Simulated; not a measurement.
# PaAs2: Hubbard U from linear response, part 2 of 2

Linear response gives U from how a shell's filling answers a small shift of its potential. The runs below do this for PaAs2.

functionals named at each step; plane waves, U on orthogonalised atomic orbitals unless named otherwise, collinear spin, no spin–orbit coupling.

So far, computed U (eV): step 4 (PBE, one cell) 3.23; step 5 (PBE, q-mesh 2×2×1) 3.14; step 7 (PBE, shifted q-mesh 2×2×1) 3.19.

### Step 8. PBE, one cell, self-consistent

Level of this step: PBE with U on Pa f by self-consistent linear response, ortho-atomic projectors.

The one-shot value comes from a state without U, which may be far from the corrected one. Cycling feeds each U back until it stands.

The input, input.yaml:

```yaml
crystal:
  lattice:
    - [3.968, 0.0, 0.0]
    - [0.0, 3.968, 0.0]
    - [0.0, 0.0, 8.127]
  atoms:
    - { symbol: Pa, position: [0.0, 0.5, 0.735] }
    - { symbol: Pa, position: [0.5, 0.0, 0.265] }
    - { symbol: As, position: [0.0, 0.5, 0.33] }
    - { symbol: As, position: [0.5, 0.0, 0.67] }
    - { symbol: As, position: [0.0, 0.0, 0.0] }
    - { symbol: As, position: [0.5, 0.5, 0.0] }
kpoints:
  mp_grid: { grid: [7, 7, 4] }
hamiltonian:
  xc: pbe
  hubbard:
    sites: [{ species: Pa, l: f, u_eff: self-consistent }]
    projectors: ortho-atomic
    lr: { max_cycles: 12 }
scf:
  occupations: { method: fermi_dirac, width: 0.1 }
output:
  eigenvalues: true
magnetization:
  spin_polarized: false
```

Launch:

```
$ dft run input.yaml --threads 4 --pin off --max-ram 10240MiB --backend cpu --events-out ev --progress --plain --runs-dir out
```

Numbers of over 12 decimals in the logs are rounded to 6 here.

Output:

```text
[...]
LR-U cycle 1: input U_eff = [0.000, 0.000] eV
Crystal: 6 atoms, lattice volume = 127.960 Å³
Basis set: ecut = 420 eV, 2499 PW (Γ)
Bands: 52, of which v1, the nominal top of the filled ones, is band 43 counted from 1 (42 counted from 0)
Symmetry: 16 space group operations
[...]
k-points: 30 of 196
[...]
k-point 0: bands = [... 39 lower, 13.9830, 13.9830, 14.3331, 15.4373, 15.7321, 16.2419, 16.2419, 16.2616, ... 5 higher]
  k-point 1: bands = [... 39 lower, 14.0676, 14.0676, 14.5345, 15.0768, 15.5863, 16.2147, 16.2147, 16.2648, ... 5 higher]
  k-point 2: bands = [... 39 lower, 14.1307, 14.1307, 14.2183, 14.8240, 15.3482, 16.1844, 16.1844, 16.3161, ... 5 higher]
  k-point 29: bands = [... 39 lower, 13.9839, 14.1950, 14.2151, 15.9340, 15.9662, 16.2322, 16.3317, 16.3427, ... 5 higher]
Occupation matrices written to <dir>
[key lines of the parts left out:]
SCF converged after 10 iterations
Free energy (F): -46721.285070 eV
Fermi energy:    15.464201 eV
```

Wall time 1.8 min (4 threads of Arm Neoverse V2, shared host); peak memory 0.86 GiB.

U by cycle:

```
cycle  U put in (eV)  largest change (eV)
    1              0                  3.2
    2           3.24                 0.20
    3           3.04                0.014
    4           3.06               1.0e-3
```

The response of each shell:

```
           site  electrons  χ₀ (1/eV)  χ (1/eV)  U (eV)
Pa1 and 1 alike      1.350    -0.9548   -0.2428    3.06
```

For Pa1 the on-site elements alone give 1/χ₀ − 1/χ = 3.07 eV, the inverses of the full matrices 2.94 eV, and the program reports 3.06 eV, after an interpolation towards a dense mesh that it makes on unshifted meshes and on single cells of several shells. The state, moments and gap printed next belong to the closing SCF at this U.

Numbers from this step:

- magnetization: 0 μB
- final state: non-magnetic

U on Pa is 3.06 eV here against 3.23 eV (-6 %) in the run that differs in self-consistency alone (PBE, one cell), at 5.2 times its CPU time. Both come from one cell, whose images are shifted too.

Spin is switched off in this run, so a non-magnetic state is imposed, not found.

### Step 9. PBE, q-mesh 2×2×1, atomic projectors

The orbitals on which electrons are counted define U, so another set of projectors gives another number.

input.yaml, the sections that differ from step 8:

```yaml
kpoints:
  mp_grid: { grid: [8, 8, 4] }
hamiltonian:
  xc: pbe
  hubbard:
    sites: [{ species: Pa, l: f, u_eff: linear-response }]
    projectors: atomic
    lr: { qmesh: [2, 2, 1] }
# crystal, scf, output, magnetization: as in step 8
```

Output:

```text
[...]
LR-U cycle 1: input U_eff = [0.000, 0.000] eV
Crystal: 6 atoms, lattice volume = 127.960 Å³
Basis set: ecut = 420 eV, 2499 PW (Γ)
Bands: 52, of which v1, the nominal top of the filled ones, is band 43 counted from 1 (42 counted from 0)
Symmetry: 16 space group operations
[...]
k-points: 45 of 256
[...]
k-point 0: bands = [... 39 lower, 13.9866, 13.9866, 14.3536, 15.4118, 15.6581, 16.1248, 16.1248, 16.1297, ... 5 higher]
  k-point 1: bands = [... 39 lower, 14.0710, 14.0710, 14.5520, 15.0592, 15.5243, 16.1014, 16.1014, 16.1381, ... 5 higher]
  k-point 2: bands = [... 39 lower, 14.1317, 14.1317, 14.2215, 14.8409, 15.2960, 16.0788, 16.0788, 16.2137, ... 5 higher]
  k-point 44: bands = [... 39 lower, 14.0770, 14.1539, 14.1539, 15.8208, 15.8208, 16.1956, 16.1956, 16.2137, ... 5 higher]
Occupation matrices written to <dir>
[key lines of the parts left out:]
SCF converged after 11 iterations
Free energy (F): -46721.107169 eV
Fermi energy:    15.409047 eV
```

The job ended after 1.8 min (4 threads; peak memory 1.6 GiB; 6.9 min of CPU time).

The response of each shell:

```
           site  electrons  χ₀ (1/eV)  χ (1/eV)  U (eV)
Pa1 and 1 alike      2.143     -1.786   -0.3264    2.49
```

For Pa1 the on-site elements alone give 1/χ₀ − 1/χ = 2.50 eV, the inverses of the full matrices 2.46 eV, and the program reports 2.49 eV, after an interpolation towards a dense mesh that it makes on unshifted meshes and on single cells of several shells. The state, moments and gap printed next belong to the closing SCF at this U.

Numbers from this step:

- magnetization: 0 μB
- final state: non-magnetic

U on Pa is 2.49 eV here against 3.14 eV (-21 %) in the run that differs in the projectors alone (PBE, q-mesh 2×2×1), at 0.94 times its CPU time.

Spin is switched off in this run, so a non-magnetic state is imposed, not found.

### Step 10. PBE, q-mesh 2×2×1, k-point spacing 0.4 1/Å

A mesh of wavevectors stands for a supercell in which the shifted site is farther from its images. Changed on purpose: k-point spacing 0.4 1/Å.

Changes to input.yaml since step 9:

```diff
@@ -13,3 +13,3 @@
 kpoints:
-  mp_grid: { grid: [8, 8, 4] }
+  mp_grid: { grid: [4, 4, 2] }
 hamiltonian:
@@ -18,3 +18,3 @@
     sites: [{ species: Pa, l: f, u_eff: linear-response }]
-    projectors: atomic
+    projectors: ortho-atomic
     lr: { qmesh: [2, 2, 1] }
```

Output:

```text
[...]
LR-U cycle 1: input U_eff = [0.000, 0.000] eV
Crystal: 6 atoms, lattice volume = 127.960 Å³
Basis set: ecut = 420 eV, 2499 PW (Γ)
Bands: 52, of which v1, the nominal top of the filled ones, is band 43 counted from 1 (42 counted from 0)
Symmetry: 16 space group operations
[...]
k-points: 12 of 32
[...]
k-point 0: bands = [... 39 lower, 14.0108, 14.0108, 14.3512, 15.4482, 15.7864, 16.2789, 16.2789, 16.3256, ... 5 higher]
  k-point 1: bands = [... 39 lower, 14.1623, 14.1623, 14.2456, 14.8398, 15.3990, 16.2170, 16.2170, 16.3414, ... 5 higher]
  k-point 2: bands = [... 39 lower, 13.0656, 13.4978, 15.2493, 15.3887, 15.7161, 15.7470, 15.8504, 16.2782, ... 5 higher]
  k-point 11: bands = [... 39 lower, 14.0751, 14.1603, 14.1603, 15.9850, 15.9850, 16.3922, 16.3922, 16.4140, ... 5 higher]
Occupation matrices written to <dir>
[key lines of the parts left out:]
SCF converged after 11 iterations
Free energy (F): -46721.117692 eV
Fermi energy:    15.551781 eV
```

Run time: 29 s. Hardware: 4 threads; peak memory 0.77 GiB.

The run finished with changed settings (spacing = 0.4); it serves as a test.

It printed U = 3.16 eV for Pa.

### Step 11. PBE, q-mesh 2×2×1, self-consistent

The one-shot value comes from a state without U, which may be far from the corrected one. Cycling feeds each U back until it stands.

input.yaml, the sections that differ from step 10:

```yaml
kpoints:
  mp_grid: { grid: [8, 8, 4] }
hamiltonian:
  xc: pbe
  hubbard:
    sites: [{ species: Pa, l: f, u_eff: self-consistent }]
    projectors: ortho-atomic
    lr: { qmesh: [2, 2, 1], max_cycles: 10 }
# crystal, scf, output, magnetization: as in step 10
```

Output:

```text
[...]
LR-U cycle 1: input U_eff = [0.000, 0.000] eV
Crystal: 6 atoms, lattice volume = 127.960 Å³
Basis set: ecut = 420 eV, 2499 PW (Γ)
Bands: 52, of which v1, the nominal top of the filled ones, is band 43 counted from 1 (42 counted from 0)
Symmetry: 16 space group operations
[...]
k-points: 45 of 256
[...]
k-point 0: bands = [... 39 lower, 13.9821, 13.9821, 14.3350, 15.4309, 15.7220, 16.2462, 16.2462, 16.2543, ... 5 higher]
  k-point 1: bands = [... 39 lower, 14.0670, 14.0670, 14.5362, 15.0715, 15.5762, 16.2189, 16.2189, 16.2570, ... 5 higher]
  k-point 2: bands = [... 39 lower, 14.1303, 14.1303, 14.2137, 14.8275, 15.3362, 16.1889, 16.1889, 16.3145, ... 5 higher]
  k-point 44: bands = [... 39 lower, 14.0580, 14.1460, 14.1460, 15.9489, 15.9489, 16.3335, 16.3335, 16.3412, ... 5 higher]
Occupation matrices written to <dir>
[key lines of the parts left out:]
SCF converged after 11 iterations
Free energy (F): -46721.363747 eV
Fermi energy:    15.460445 eV
```

It took 6.6 min on 4 threads; peak memory 1.7 GiB; 26 min of CPU time.

U by cycle:

```
cycle  U put in (eV)  largest change (eV)
    1              0                  3.1
    2           3.14                 0.17
    3           2.97                0.011
    4           2.98               6.5e-4
```

Site by site:

```
           site  electrons  χ₀ (1/eV)  χ (1/eV)  U (eV)
Pa1 and 1 alike      1.361     -1.209   -0.2613    2.98
```

For Pa1 the on-site elements alone give 1/χ₀ − 1/χ = 3.00 eV, the inverses of the full matrices 2.96 eV, and the program reports 2.98 eV, after an interpolation towards a dense mesh that it makes on unshifted meshes and on single cells of several shells. The state, moments and gap printed next belong to the closing SCF at this U.

This step gave:

```
magnetization : 0 μB
final state   : non-magnetic
```

U on Pa is 2.98 eV here against 3.14 eV (-5 %) in the run that differs in self-consistency alone (PBE, q-mesh 2×2×1), at 3.6 times its CPU time.

Spin is switched off in this run, so a non-magnetic state is imposed, not found.

### Step 12. Side by side

```
                                 run  k-mesh  state of the response  U(Pa) (eV)  CPU time
                                 PBE   8×8×4                      -           0      18 s
                       PBE, one cell   7×7×4      spin switched off        3.23      81 s
                   PBE, q-mesh 2×2×1   8×8×4      spin switched off        3.14   7.3 min
           PBE, shifted q-mesh 2×2×1   8×8×4      spin switched off        3.19   5.5 min
      PBE, one cell, self-consistent   7×7×4      spin switched off        3.06     7 min
PBE, q-mesh 2×2×1, atomic projectors   8×8×4      spin switched off        2.49   6.9 min
  PBE, q-mesh 2×2×1, self-consistent   8×8×4      spin switched off        2.98    26 min
```

### Step 13. Summary of results

```json
{"U(Pa), one-shot value on the finest mesh": "3.19 eV", "U(Pa), self-consistent (q-mesh 2×2×1)": "2.98 eV", "range of U(Pa) over these recipes": "2.49 to 3.23 eV"}
```

What this shows: Linear response puts U for Pa in PaAs2 at 3.2 eV (PBE, shifted q-mesh 2×2×1), and the recipes tried spread from 2.5 to 3.2 eV. The cheapest one-shot value (PBE, one cell) is 3.23 eV and that on the finest mesh (PBE, shifted q-mesh 2×2×1) 3.19 eV, +1 % apart, at 4.1 times the CPU time. Iterating U to self-consistency took 4 cycles and ends at 2.98 eV, against 3.14 eV in one shot on the same sampling. The magnetic states on which the responses were measured: spin switched off; 2 starts finished among the 2 run to choose the order. Where spin is off, a magnetic state at the computed U was not tried and could lie lower. For 5f shells spin–orbit coupling is as large as these effects and is left out here, so moments and couplings are those of a spin-only model.

1 further run of the session is left out of this account and of its counts and ranges: runs hit by known faults of a program or its files, repeats, responses too ill-conditioned to give a U, cells squeezed past sense, harmless faults, or fits whose shells could not be counted again from the structure.

[Logs and program files are shortened in this print: banners, set-up blocks, solver, clock and traceback lines can be left out without a mark of their own.]

[Logs are printed without paths, hosts, clocks, repeated set-up lines and the standing remarks that a program may print on its own settings, such as how far it seeks lower states.]

[Hosts, paths, dates, database ids (printed as entryN), source tags and the programs' standing remarks are cut or masked in the printed files.]

[Where a cell is said to come from a database of computed structures, the database is the Materials Project.]
